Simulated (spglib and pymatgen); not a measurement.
**Tm4Ga21Ni10: a form to analyse**

Consider the following.

```yaml
crystal:
  lattice:
    - [10.38542, -2.02326, 0.00000]
    - [10.38542, 2.02326, 0.00000]
    - [-8.59672, 0.00000, 12.90525]
  atoms:
    - { symbol: Tm, position: [0.87950, 0.87950, 0.66690] }
    - { symbol: Tm, position: [0.12050, 0.12050, 0.33310] }
    - { symbol: Tm, position: [0.23090, 0.23090, 0.82670] }
    - { symbol: Tm, position: [0.76910, 0.76910, 0.17330] }
    - { symbol: Ga, position: [0.46040, 0.46040, 0.63330] }
    - { symbol: Ga, position: [0.53960, 0.53960, 0.36670] }
    - { symbol: Ga, position: [0.79820, 0.79820, 0.99630] }
    - { symbol: Ga, position: [0.20180, 0.20180, 0.00370] }
    - { symbol: Ga, position: [0.70190, 0.70190, 0.50290] }
    - { symbol: Ga, position: [0.29810, 0.29810, 0.49710] }
    - { symbol: Ga, position: [0.88290, 0.88290, 0.44830] }
    - { symbol: Ga, position: [0.11710, 0.11710, 0.55170] }
    - { symbol: Ga, position: [0.61500, 0.61500, 0.70350] }
    - { symbol: Ga, position: [0.38500, 0.38500, 0.29650] }
    - { symbol: Ga, position: [0.75250, 0.75250, 0.70680] }
    - { symbol: Ga, position: [0.24750, 0.24750, 0.29320] }
    - { symbol: Ga, position: [0.60170, 0.60170, 0.99640] }
    - { symbol: Ga, position: [0.39830, 0.39830, 0.00360] }
    - { symbol: Ga, position: [0.99310, 0.99310, 0.90920] }
    - { symbol: Ga, position: [0.00690, 0.00690, 0.09080] }
    - { symbol: Ga, position: [0.93530, 0.93530, 0.20440] }
    - { symbol: Ga, position: [0.06470, 0.06470, 0.79560] }
    - { symbol: Ga, position: [0.50000, 0.50000, 0.50000] }
    - { symbol: Ga, position: [0.37230, 0.37230, 0.80360] }
    - { symbol: Ga, position: [0.62770, 0.62770, 0.19640] }
    - { symbol: Ni, position: [0.49800, 0.49800, 0.81510] }
    - { symbol: Ni, position: [0.50200, 0.50200, 0.18490] }
    - { symbol: Ni, position: [0.86560, 0.86560, 0.89470] }
    - { symbol: Ni, position: [0.13440, 0.13440, 0.10530] }
    - { symbol: Ni, position: [0.74910, 0.74910, 0.38460] }
    - { symbol: Ni, position: [0.25090, 0.25090, 0.61540] }
    - { symbol: Ni, position: [0.65310, 0.65310, 0.88600] }
    - { symbol: Ni, position: [0.34690, 0.34690, 0.11400] }
    - { symbol: Ni, position: [0.97570, 0.97570, 0.39340] }
    - { symbol: Ni, position: [0.02430, 0.02430, 0.60660] }
```

Q: Reduce this cell to its standard setting and name the space group.

A: Monoclinic, point group 2/m, Pearson symbol mS70; the primitive cell holds 35 atoms. Sites, in one of the equivalent choices of origin:

Space group C2/m (No. 12); a = 20.771 Å, b = 4.047 Å, c = 15.506 Å, α = γ = 90.00°, β = 123.67°

| atom | site | symmetry | x | y | z |
|---|---|---|---|---|---|
| Tm | 4i | m | 0.1205 | 0.0000 | 0.3331 |
| Tm | 4i | m | 0.2691 | 0.5000 | 0.1733 |
| Ga | 4i | m | 0.0396 | 0.5000 | 0.3667 |
| Ga | 4i | m | 0.2018 | 0.0000 | 0.0037 |
| Ga | 4i | m | 0.2981 | 0.0000 | 0.4971 |
| Ga | 4i | m | 0.1171 | 0.0000 | 0.5517 |
| Ga | 4i | m | 0.3850 | 0.0000 | 0.2965 |
| Ga | 4i | m | 0.2475 | 0.0000 | 0.2932 |
| Ga | 4i | m | 0.3983 | 0.0000 | 0.0036 |
| Ga | 4i | m | 0.0069 | 0.0000 | 0.0908 |
| Ga | 4i | m | 0.0647 | 0.0000 | 0.7956 |
| Ga | 2d | 2/m | 0.0000 | 0.5000 | 0.5000 |
| Ga | 4i | m | 0.1277 | 0.5000 | 0.1964 |
| Ni | 4i | m | 0.0020 | 0.5000 | 0.1849 |
| Ni | 4i | m | 0.1344 | 0.0000 | 0.1053 |
| Ni | 4i | m | 0.2509 | 0.0000 | 0.6154 |
| Ni | 4i | m | 0.3469 | 0.0000 | 0.1140 |
| Ni | 4i | m | 0.0243 | 0.0000 | 0.6066 |

Coordinates from mp-1203076 of the Materials Project (computed, not measured). Worked out with spglib and pymatgen to 0.01 Å.
